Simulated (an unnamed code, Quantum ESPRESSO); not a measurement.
# Ta2NO2 MXene, 1 layer in an electric field, part 3 of 6

How does Ta2NO2 MXene, 1 layer respond to a gate-like field without added charge?

Quantum ESPRESSO 7.5; plane-wave DFT, RPBE, GBRV ultrasoft pseudopotentials made under PBE; geometry and cross-check by the unnamed code with PAW datasets.

So far. Step 3 (Self-consistent run: no field): The run needed 13 iterations to bring the estimated error under 1e-09 Ry; the largest force on any atom, held or free, is 0.24 eV/Å. Step 4 (Potential by pp.x): The vacuum is flat to 0.1 meV/Å, so its level is well defined. Inside the slab the curve depends on the local part of the pseudopotentials; only the vacuum level has a meaning of its own.

### Step 5. Bands along a path: no field

The density is frozen and the levels are solved along a path.

The input, f0.bands.in:

```
&control
  prefix = 'f0.bands'
  outdir = './out'
  pseudo_dir = './pseudo'
  calculation = 'bands'
  tefield = .true.
  dipfield = .true.
/
&system
  ibrav = 0
  nat = 5
  ntyp = 3
  ecutwfc = 40
  ecutrho = 200
  input_dft = 'rpbe'
  occupations = 'smearing'
  smearing = 'fd'
  degauss = 0.004
  edir = 3
  emaxpos = 0.97
  eopreg = 0.04
  eamp = 0.0
  nbnd = 27
/
&electrons
  conv_thr = 1e-07
  mixing_beta = 0.4
  electron_maxstep = 120
  mixing_mode = 'local-TF'
/
ATOMIC_SPECIES
  O   15.9990  o_pbe_v1.2.uspp.F.UPF
  Ta  180.9479  ta_pbe_v1.uspp.F.UPF
  N   14.0070  n_pbe_v1.2.uspp.F.UPF
CELL_PARAMETERS angstrom
  3.13608604538426 -0.00000000000000 -0.00000000000000
  -1.56804302269213 2.71593018375665 -0.00000000000000
  -0.00000000000000 -0.00000000000000 21.92168877410000
ATOMIC_POSITIONS crystal
  O   0.333333333333 0.666666666667 0.396313481569
  Ta  0.666666666667 0.333333333333 0.445657718665
  N   0.000000000000 -0.000000000000 0.500000000648
  Ta  0.333333333333 0.666666666667 0.554342281871
  O   0.666666666667 0.333333333333 0.603686517246
K_POINTS crystal_b
4
  0.0000000000 0.0000000000 0.0000000000 14
  0.5000000000 0.0000000000 0.0000000000 14
  0.3333333333 0.3333333333 0.0000000000 14
  0.0000000000 0.0000000000 0.0000000000 1
```

Run with:

```
$ cp -r out/f0.save out/f0.bands.save
$ cp out/f0.xml out/f0.bands.xml
$ OMP_NUM_THREADS=1 mpirun -n 4 pw.x -nk 4 -in f0.bands.in > f0.bands.out
```

The log of the run:

```text
[banner, memory and clock lines left out]
Program PWSCF v.7.5 starts

          URL

     Presently no symmetry can be used with electric field

     IMPORTANT: XC functional enforced from input :
     Exchange-correlation= RPBE
                           (   1   4  44   4   0   0   0)
     Any further DFT definition will be discarded
     Please, verify this is what you really want

     Atomic positions and unit cell read from directory:
     ./out/f0.bands.save/

     G-vector sticks info

     bravais-lattice index     =            0
     lattice parameter (alat)  =       5.9263  a.u.
     unit-cell volume          =    1260.0193 (a.u.)^3
     number of atoms/cell      =            5
     number of atomic types    =            3
     number of electrons       =        43.00
     number of Kohn-Sham states=           27
     kinetic-energy cutoff     =      40.0000  Ry
     charge density cutoff     =     200.0000  Ry
     Exchange-correlation= RPBE
                           (   1   4  44   4   0   0   0)

     celldm(1)=   5.926344  celldm(2)=   0.000000  celldm(3)=   0.000000
     celldm(4)=   0.000000  celldm(5)=   0.000000  celldm(6)=   0.000000

     crystal axes: (cart. coord. in units of alat)
               a(1) = (   1.000000  -0.000000  -0.000000 )
               a(2) = (  -0.500000   0.866025  -0.000000 )
               a(3) = (  -0.000000  -0.000000   6.990143 )

     reciprocal axes: (cart. coord. in units 2 pi/alat)
               b(1) = (  1.000000  0.577350  0.000000 )
               b(2) = (  0.000000  1.154701  0.000000 )
               b(3) = (  0.000000  0.000000  0.143059 )

     PseudoPot. # 1 for O  read from file:
     ./pseudo/o_pbe_v1.2.uspp.F.UPF
     Pseudo is Ultrasoft + core correction, Zval =  6.0
     Generated by new atomic code, or converted to UPF format
     Using radial grid of  737 points,  5 beta functions with:
                l(1) =   0
                l(2) =   0
                l(3) =   1
                l(4) =   1
                l(5) =   2
     Q(r) pseudized with  8 coefficients,  rinner =    0.900   0.900   0.900
                                                       0.900   0.900

     PseudoPot. # 2 for Ta read from file:
     ./pseudo/ta_pbe_v1.uspp.F.UPF
     Pseudo is Ultrasoft + core correction, Zval = 13.0
     Generated by new atomic code, or converted to UPF format
     Using radial grid of  921 points,  7 beta functions with:
                l(1) =   0
                l(2) =   0
                l(3) =   1
                l(4) =   1
                l(5) =   2
                l(6) =   2
                l(7) =   3
     Q(r) pseudized with  6 coefficients,  rinner =    1.300   1.300   1.300
                                                       1.300   1.300   1.300
                                                       1.300

     PseudoPot. # 3 for N  read from file:
     ./pseudo/n_pbe_v1.2.uspp.F.UPF
     Pseudo is Ultrasoft + core correction, Zval =  5.0
     Generated by new atomic code, or converted to UPF format
     Using radial grid of  729 points,  4 beta functions with:
                l(1) =   0
                l(2) =   0
                l(3) =   1
                l(4) =   1
     Q(r) pseudized with  8 coefficients,  rinner =    0.900   0.900   0.900

     atomic species   valence    mass     pseudopotential
     O                 6.00    15.99900     O ( 1.00)
     Ta               13.00   180.94790     Ta( 1.00)
     N                 5.00    14.00700     N ( 1.00)

     No symmetry found

   Cartesian axes

     site n.     atom                  positions (alat units)
         1        O      tau(   1) = (  -0.0000000   0.5773503   2.7702878  )
         2        Ta     tau(   2) = (   0.5000000   0.2886751   3.1152110  )
         3        N      tau(   3) = (   0.0000000  -0.0000000   3.4950713  )
         4        Ta     tau(   4) = (  -0.0000000   0.5773503   3.8749316  )
         5        O      tau(   5) = (   0.5000000   0.2886751   4.2198549  )

     number of k points=    43  Fermi-Dirac smearing, width (Ry)=  0.0040
                       cart. coord. in units 2pi/alat
        k(    1) = (   0.0000000   0.0000000   0.0000000), wk =   0.0465116
        k(    2) = (   0.0357143   0.0206197   0.0000000), wk =   0.0465116
        k(    3) = (   0.0714286   0.0412393   0.0000000), wk =   0.0465116
        k(    4) = (   0.1071429   0.0618590   0.0000000), wk =   0.0465116
        k(    5) = (   0.1428571   0.0824786   0.0000000), wk =   0.0465116
        k(    6) = (   0.1785714   0.1030983   0.0000000), wk =   0.0465116
        k(    7) = (   0.2142857   0.1237179   0.0000000), wk =   0.0465116
        k(    8) = (   0.2500000   0.1443376   0.0000000), wk =   0.0465116
        k(    9) = (   0.2857143   0.1649572   0.0000000), wk =   0.0465116
        k(   10) = (   0.3214286   0.1855769   0.0000000), wk =   0.0465116
        k(   11) = (   0.3571429   0.2061965   0.0000000), wk =   0.0465116
        k(   12) = (   0.3928571   0.2268162   0.0000000), wk =   0.0465116
        k(   13) = (   0.4285714   0.2474358   0.0000000), wk =   0.0465116
        k(   14) = (   0.4642857   0.2680555   0.0000000), wk =   0.0465116
        k(   15) = (   0.5000000   0.2886751   0.0000000), wk =   0.0465116
        k(   16) = (   0.4880952   0.3092948   0.0000000), wk =   0.0465116
        k(   17) = (   0.4761905   0.3299144   0.0000000), wk =   0.0465116
        k(   18) = (   0.4642857   0.3505341   0.0000000), wk =   0.0465116
        k(   19) = (   0.4523810   0.3711537   0.0000000), wk =   0.0465116
        k(   20) = (   0.4404762   0.3917734   0.0000000), wk =   0.0465116
        k(   21) = (   0.4285714   0.4123930   0.0000000), wk =   0.0465116
        k(   22) = (   0.4166667   0.4330127   0.0000000), wk =   0.0465116
        k(   23) = (   0.4047619   0.4536324   0.0000000), wk =   0.0465116
        k(   24) = (   0.3928571   0.4742520   0.0000000), wk =   0.0465116
        k(   25) = (   0.3809524   0.4948717   0.0000000), wk =   0.0465116
        k(   26) = (   0.3690476   0.5154913   0.0000000), wk =   0.0465116
        k(   27) = (   0.3571429   0.5361110   0.0000000), wk =   0.0465116
        k(   28) = (   0.3452381   0.5567306   0.0000000), wk =   0.0465116
        k(   29) = (   0.3333333   0.5773503   0.0000000), wk =   0.0465116
        k(   30) = (   0.3095238   0.5361110   0.0000000), wk =   0.0465116
        k(   31) = (   0.2857143   0.4948717   0.0000000), wk =   0.0465116
        k(   32) = (   0.2619048   0.4536324   0.0000000), wk =   0.0465116
        k(   33) = (   0.2380952   0.4123930   0.0000000), wk =   0.0465116
        k(   34) = (   0.2142857   0.3711537   0.0000000), wk =   0.0465116
[...]
4.2846   4.4673   5.7250

          k = 0.4405 0.3918 0.0000 (  5406 PWs)   bands (ev):

   -68.2460 -68.2330 -35.2561 -35.1314 -34.8207 -34.7341 -34.6394 -34.5620
   -18.0498 -17.9376 -15.4116  -7.7525  -5.9391  -5.5439  -5.2033  -4.4220
    -3.9847  -3.6846  -3.4411  -2.7290  -0.2971   2.6950   2.8851   3.0915
     4.2836   4.4427   5.7295

          k = 0.4286 0.4124 0.0000 (  5396 PWs)   bands (ev):

   -68.2451 -68.2330 -35.2424 -35.1226 -34.8455 -34.7371 -34.6506 -34.5631
   -18.0268 -17.9307 -15.4290  -7.6594  -5.9821  -5.5289  -5.1525  -4.5255
    -3.9753  -3.6652  -3.5244  -2.7594  -0.1308   2.6159   2.7358   3.1365
     4.2735   4.4142   5.7453

          k = 0.4167 0.4330 0.0000 (  5412 PWs)   bands (ev):

   -68.2441 -68.2331 -35.2268 -35.1128 -34.8729 -34.7453 -34.6576 -34.5653
   -18.0029 -17.9235 -15.4464  -7.5538  -6.0324  -5.5116  -5.1163  -4.6219
    -3.9638  -3.6518  -3.5825  -2.8066   0.0472   2.5001   2.5829   3.2202
     4.2551   4.3814   5.7761

          k = 0.4048 0.4536 0.0000 (  5424 PWs)   bands (ev):

   -68.2431 -68.2332 -35.2091 -35.1024 -34.9017 -34.7592 -34.6593 -34.5686
   -17.9794 -17.9167 -15.4626  -7.4382  -6.0930  -5.4923  -5.0978  -4.7086
    -3.9466  -3.6441  -3.6105  -2.8697   0.2348   2.3648   2.4291   3.3265
     4.2306   4.3441   5.8258

          k = 0.3929 0.4743 0.0000 (  5424 PWs)   bands (ev):

   -68.2419 -68.2334 -35.1896 -35.0917 -34.9315 -34.7771 -34.6562 -34.5730
   -17.9574 -17.9104 -15.4766  -7.3152  -6.1668  -5.4712  -5.0956  -4.7835
    -3.9205  -3.6423  -3.6103  -2.9461   0.4311   2.2207   2.2764   3.4446
     4.2024   4.3015   5.8968

          k = 0.3810 0.4949 0.0000 (  5432 PWs)   bands (ev):

   -68.2408 -68.2337 -35.1685 -35.0816 -34.9616 -34.7964 -34.6501 -34.5786
   -17.9380 -17.9052 -15.4877  -7.1879  -6.2549  -5.4493  -5.1039  -4.8450
    -3.8852  -3.6471  -3.5869  -3.0316   0.6361   2.0744   2.1255   3.5667
     4.1727   4.2534   5.9897

          k = 0.3690 0.5155 0.0000 (  5440 PWs)   bands (ev):

   -68.2396 -68.2342 -35.1459 -35.0729 -34.9913 -34.8143 -34.6420 -34.5853
   -17.9221 -17.9012 -15.4955  -7.0593  -6.3560  -5.4275  -5.1160  -4.8922
    -3.8446  -3.6595  -3.5456  -3.1208   0.8502   1.9312   1.9767   3.6869
     4.1432   4.2000   6.1035

          k = 0.3571 0.5361 0.0000 (  5424 PWs)   bands (ev):

   -68.2385 -68.2347 -35.1220 -35.0666 -35.0196 -34.8289 -34.6327 -34.5932
   -17.9101 -17.8987 -15.5002  -6.9326  -6.4666  -5.4080  -5.1268  -4.9248
    -3.8037  -3.6798  -3.4910  -3.2080   1.0738   1.7951   1.8303   3.7998
     4.1153   4.1430   6.2344

          k = 0.3452 0.5567 0.0000 (  5438 PWs)   bands (ev):

   -68.2374 -68.2354 -35.0974 -35.0638 -35.0463 -34.8385 -34.6227 -34.6022
   -17.9024 -17.8978 -15.5023  -6.8106  -6.5817  -5.3934  -5.1336  -4.9434
    -3.7664  -3.7065  -3.4280  -3.2888   1.3069   1.6692   1.6863   3.8982
     4.0875   4.0894   6.3764

          k = 0.3333 0.5774 0.0000 (  5424 PWs)   bands (ev):

   -68.2364 -68.2363 -35.0776 -35.0648 -35.0647 -34.8417 -34.6122 -34.6121
   -17.8987 -17.8987 -15.5027  -6.6954  -6.6954  -5.3877  -5.1358  -4.9491
    -3.7353  -3.7353  -3.3609  -3.3609   1.5387   1.5557   1.5557   3.9495
     4.0657   4.0657   6.5034

          k = 0.3095 0.5361 0.0000 (  5438 PWs)   bands (ev):

   -68.2387 -68.2346 -35.1120 -35.0758 -35.0175 -34.8300 -34.6352 -34.5911
   -17.9057 -17.9019 -15.5039  -6.8980  -6.4906  -5.4180  -5.1283  -4.9313
    -3.7709  -3.6966  -3.4813  -3.2292   1.2733   1.3699   2.0530   3.8463
     4.0220   4.1911   6.2185

          k = 0.2857 0.4949 0.0000 (  5438 PWs)   bands (ev):

   -68.2419 -68.2334 -35.1370 -35.0890 -34.9650 -34.8015 -34.6609 -34.5710
   -17.9195 -17.9154 -15.5152  -7.0396  -6.3246  -5.5133  -5.1098  -4.8940
    -3.7542  -3.6929  -3.5659  -3.1172   1.0241   1.2350   2.5501   3.7081
     3.9767   4.3150   5.9027

          k = 0.2619 0.4536 0.0000 (  5408 PWs)   bands (ev):

   -68.2459 -68.2329 -35.1450 -35.0939 -34.9150 -34.7644 -34.6871 -34.5528
   -17.9395 -17.9354 -15.5456  -7.0982  -6.2135  -5.6368  -5.0854  -4.8668
    -3.7558  -3.7201  -3.5403  -3.0387   0.8065   1.1357   2.9814   3.5783
     3.9178   4.4070   5.5927

          k = 0.2381 0.4124 0.0000 (  5398 PWs)   bands (ev):

   -68.2507 -68.2332 -35.1360 -35.0853 -34.8722 -34.7244 -34.7094 -34.5375
   -17.9652 -17.9611 -15.5970  -7.0660  -6.2134  -5.6954  -5.0581  -4.8786
    -3.7891  -3.7666  -3.3980  -3.0044   0.6264   1.0533   3.2777   3.4681
     3.8258   4.4596   5.3085

          k = 0.2143 0.3712 0.0000 (  5386 PWs)   bands (ev):

   -68.2562 -68.2342 -35.1121 -35.0609 -34.8442 -34.7185 -34.6845 -34.5256
   -17.9965 -17.9956 -15.6626  -6.9501  -6.3393  -5.6581  -5.0266  -4.9279
    -3.8177  -3.8006  -3.2039  -3.0202   0.4829   0.9750   3.3860   3.3928
     3.6837   4.4572   5.0699

          k = 0.1905 0.3299 0.0000 (  5408 PWs)   bands (ev):

   -68.2622 -68.2359 -35.0800 -35.0214 -34.8342 -34.7064 -34.6467 -34.5173
   -18.0456 -18.0335 -15.7281  -6.7738  -6.5116  -5.6236  -4.9796  -4.9672
    -3.8625  -3.7908  -3.0852  -2.9748   0.3706   0.8956   3.2714   3.3351
     3.5548   4.3863   4.8904

          k = 0.1667 0.2887 0.0000 (  5384 PWs)   bands (ev):

   -68.2686 -68.2381 -35.0513 -34.9682 -34.8246 -34.6805 -34.6120 -34.5122
   -18.1183 -18.0760 -15.7765  -6.6866  -6.5777  -5.6595  -4.9553  -4.8895
    -3.8968  -3.7468  -3.1935  -2.7289   0.2884   0.8139   2.9431   3.3110
     3.4813   4.2494   4.7694

          k = 0.1429 0.2474 0.0000 (  5364 PWs)   bands (ev):

   -68.2749 -68.2406 -35.0406 -34.9051 -34.7939 -34.6519 -34.5816 -34.5103
   -18.2167 -18.1233 -15.7953  -6.8531  -6.4124  -5.7516  -4.9130  -4.7228
    -3.9180  -3.6357  -3.3372  -2.4971   0.2450   0.7293   2.5401   3.2983
     3.4071   4.0600   4.6924

          k = 0.1190 0.2062 0.0000 (  5346 PWs)   bands (ev):

   -68.2809 -68.2433 -35.0487 -34.8367 -34.7410 -34.6251 -34.5563 -34.5109
   -18.3361 -18.1737 -15.7813  -7.0091  -6.3098  -5.8630  -4.8615  -4.4884
    -3.9049  -3.5012  -3.4421  -2.3188   0.2529   0.6407   2.1216   3.2690
     3.3197   3.8394   4.5216

          k = 0.0952 0.1650 0.0000 (  5348 PWs)   bands (ev):

   -68.2864 -68.2459 -35.0659 -34.7678 -34.6800 -34.6007 -34.5367 -34.5140
   -18.4646 -18.2242 -15.7413  -7.1519  -6.2632  -5.9754  -4.7840  -4.3100
    -3.8457  -3.5798  -3.1869  -2.2305   0.3121   0.5459   1.7202   3.1880
     3.2152   3.6477   4.3165

          k = 0.0714 0.1237 0.0000 (  5322 PWs)   bands (ev):

   -68.2910 -68.2482 -35.0842 -34.7030 -34.6262 -34.5759 -34.5241 -34.5180
   -18.5864 -18.2706 -15.6883  -7.2755  -6.2469  -6.0786  -4.6631  -4.2699
    -3.9701  -3.2838  -2.9098  -2.2484   0.3900   0.4440   1.3699   3.0649
     3.0991   3.5356   4.2669

          k = 0.0476 0.0825 0.0000 (  5320 PWs)   bands (ev):

   -68.2944 -68.2501 -35.0995 -34.6469 -34.5948 -34.5450 -34.5289 -34.5131
   -18.6860 -18.3084 -15.6371  -7.3719  -6.2409  -6.1623  -4.5101  -4.2830
    -4.1318  -2.8742  -2.6569  -2.3506   0.3423   0.4026   1.1396   2.9606
     2.9888   3.4725   4.3427

          k = 0.0238 0.0412 0.0000 (  5300 PWs)   bands (ev):

   -68.2966 -68.2512 -35.1093 -34.6025 -34.5819 -34.5417 -34.5180 -34.5090
   -18.7510 -18.3331 -15.6006  -7.4333  -6.2372  -6.2168  -4.3696  -4.3011
    -4.2470  -2.5360  -2.5007  -2.4485   0.2625   0.3009   1.0785   2.9000
     2.9093   3.4340   4.2602

          k = 0.0000 0.0000 0.0000 (  5285 PWs)   bands (ev):

   -68.2973 -68.2516 -35.1125 -34.5782 -34.5782 -34.5549 -34.5079 -34.5079
   -18.7736 -18.3417 -15.5873  -7.4544  -6.2357  -6.2357  -4.3098  -4.3098
    -4.2872  -2.5389  -2.4003  -2.4003   0.2314   0.2314   1.0815   2.8806
     2.8806   3.4201   4.1800

     XML data file, pseudopotentials, collected wavefunctions

Note: The following floating-point exceptions are signalling: IEEE_UNDERFLOW_FLAG
Note: The following floating-point exceptions are signalling: IEEE_UNDERFLOW_FLAG
Note: The following floating-point exceptions are signalling: IEEE_UNDERFLOW_FLAG
Note: The following floating-point exceptions are signalling: IEEE_UNDERFLOW_FLAG
[key lines of the parts left out:]
Dipole field         -0.0000 Ry au,
```

Band numbers count within the set of bands kept for display. The electronic bands at the labelled points (eV, zero at the Fermi level; # counts the bands kept):

```
  point     #6     #7     #8     #9    #10    #11   #12   #13
      Γ  -4.03  -3.89  -3.89  -1.26  -1.26  -0.41  1.39  1.39
halfway  -4.87  -4.73  -4.11  -1.87   0.27   0.49  1.62  2.31
      M  -5.41  -4.57  -4.21  -2.26   1.18   1.74  1.86  2.75
halfway  -5.14  -5.07  -4.30  -1.45   1.01   1.09  1.73  2.76
      K  -5.23  -4.85  -4.85   0.05   0.06   0.06  2.46  2.57
halfway  -5.24  -4.69  -4.22  -1.20  -0.68   1.45  1.82  1.99
      Γ  -4.03  -3.89  -3.89  -1.26  -1.26  -0.41  1.39  1.39
```

### Step 6. Ground state: field 0.1 V/Å

eamp is the field in Hartree atomic units (1 a.u. = 51.42 V/Å). With dipfield on, it is the field in the vacuum beside an isolated sheet. The run starts from the density of the one before.

The input, f1.in:

```
&control
  prefix = 'f1'
  outdir = './out'
  pseudo_dir = './pseudo'
  calculation = 'scf'
  tprnfor = .true.
  tefield = .true.
  dipfield = .true.
/
&system
  ibrav = 0
  nat = 5
  ntyp = 3
  ecutwfc = 40
  ecutrho = 200
  input_dft = 'rpbe'
  occupations = 'smearing'
  smearing = 'fd'
  degauss = 0.004
  edir = 3
  emaxpos = 0.97
  eopreg = 0.04
  eamp = 0.00194469
/
&electrons
  conv_thr = 1e-09
  mixing_beta = 0.4
  electron_maxstep = 120
  mixing_mode = 'plain'
  startingpot = 'file'
/
ATOMIC_SPECIES
  O   15.9990  o_pbe_v1.2.uspp.F.UPF
  Ta  180.9479  ta_pbe_v1.uspp.F.UPF
  N   14.0070  n_pbe_v1.2.uspp.F.UPF
CELL_PARAMETERS angstrom
  3.13608604538426 -0.00000000000000 -0.00000000000000
  -1.56804302269213 2.71593018375665 -0.00000000000000
  -0.00000000000000 -0.00000000000000 21.92168877410000
ATOMIC_POSITIONS crystal
  O   0.333333333333 0.666666666667 0.396313481569
  Ta  0.666666666667 0.333333333333 0.445657718665
  N   0.000000000000 -0.000000000000 0.500000000648
  Ta  0.333333333333 0.666666666667 0.554342281871
  O   0.666666666667 0.333333333333 0.603686517246
K_POINTS automatic
  12 12 1 0 0 0
```

Run with:

```
$ cp -r out/f0.save out/f1.save
$ OMP_NUM_THREADS=1 mpirun -n 4 pw.x -nk 4 -in f1.in > f1.out
```

The log of the run:

```text
[banner, memory and clock lines left out]
Program PWSCF v.7.5 starts
[...]
number of electrons       =        43.00
     number of Kohn-Sham states=           26
     kinetic-energy cutoff     =      40.0000  Ry
     charge density cutoff     =     200.0000  Ry
[...]
number of k points=    74  Fermi-Dirac smearing, width (Ry)=  0.0040
[...]
Dense  grid:    60205 G-vectors     FFT dimensions: (  27,  27, 192)
[...]
The initial density is read from file :
[...]
negative rho (up, down):  1.962E-01 0.000E+00
[...]
Starting wfcs are   38 randomized atomic wfcs
[...]
negative rho (up, down):  1.962E-01 0.000E+00
[...]
estimated scf accuracy    <       0.02762933 Ry
[...]
negative rho (up, down):  1.962E-01 0.000E+00
[...]
estimated scf accuracy    <       1.19645910 Ry
[...]
negative rho (up, down):  1.962E-01 0.000E+00
[...]
estimated scf accuracy    <       0.00083662 Ry
[...]
negative rho (up, down):  1.962E-01 0.000E+00
[...]
estimated scf accuracy    <       0.00001114 Ry
[...]
negative rho (up, down):  1.962E-01 0.000E+00
[...]
estimated scf accuracy    <       0.00000893 Ry
[...]
negative rho (up, down):  1.962E-01 0.000E+00
[...]
estimated scf accuracy    <       0.00000056 Ry
[...]
negative rho (up, down):  1.962E-01 0.000E+00
[...]
estimated scf accuracy    <       0.00000077 Ry
[...]
negative rho (up, down):  1.962E-01 0.000E+00
[...]
estimated scf accuracy    <       0.00000044 Ry
[...]
negative rho (up, down):  1.962E-01 0.000E+00
[...]
estimated scf accuracy    <       0.00000001 Ry
[...]
negative rho (up, down):  1.962E-01 0.000E+00
[...]
estimated scf accuracy    <          6.4E-09 Ry
[...]
negative rho (up, down):  1.962E-01 0.000E+00
[...]
Computed dipole along edir(3) :
        Dipole                0.0491 Ry au,          0.1247 Debye
        Dipole field          0.0005 Ry au,
        E field amplitude [Ha a.u.]:  1.9447E-03
        Potential amp.        0.1157 Ry
        Total length         39.7689 bohr
[...]
the Fermi energy is     1.5085 ev
!    total energy              =    -369.05065495 Ry
     estimated scf accuracy    <          4.4E-10 Ry
     smearing contrib. (-TS)   =      -0.00130225 Ry
     internal energy E=F+TS    =    -369.04935270 Ry
[...]
one-electron contribution =   -3003.92526114 Ry
     hartree contribution      =    1503.06842208 Ry
     xc contribution           =    -104.88132978 Ry
     ewald contribution        =    1236.68898299 Ry
     electric field correction =      -0.00016685 Ry
     convergence has been achieved in  11 iterations
     negative rho (up, down):  1.962E-01 0.000E+00
[...]
Total force =     0.013449     Total SCF correction =     0.000138
[...]
```

Read from the output:

* free energy: -5021.1900 eV
* energy at zero smearing: -5021.1811 eV
* Fermi energy: 1.508 eV
* dipole along the normal: 0.02596 e·Å

The dipole goes from -0.0000 to 0.0260 e Å, 0.2596 e Å per V/Å.

### Step 7. Potential by pp.x

The input, f1.pot.in:

```
&inputpp
  prefix = 'f1'
  outdir = './out'
  filplot = 'f1.pot.dat'
  plot_num = 11
/
```

Run with:

```
$ OMP_NUM_THREADS=1 mpirun -n 4 pp.x -in f1.pot.in > f1.pot.out
```

This step gave:

* slope of the potential above: 0.1000 eV/Å
* upper vacuum line continued to the top atoms, over the Fermi level: 5.031 eV
* slope of the potential below: 0.09998 eV/Å
* lower vacuum line continued to the bottom atoms, over the Fermi level: 5.128 eV

The slope in the vacuum is 0.100 eV/Å for an applied 0.10 V/Å, as it should be.

(Part 3 of 6 ends here.)

[Logs are printed without paths, hosts, clocks, repeated set-up lines and the standing remarks that a program may print on its own settings, such as how far it seeks lower states.]

[Hosts, paths, dates, database ids (printed as entryN), source tags and the programs' standing remarks are cut or masked in the printed files.]

[Maps of the electrostatic potential energy from the unnamed code leave out the sawtooth potential of an applied field or a dipole correction, so their vacuum need not be flat; planar profiles and work functions include it.]
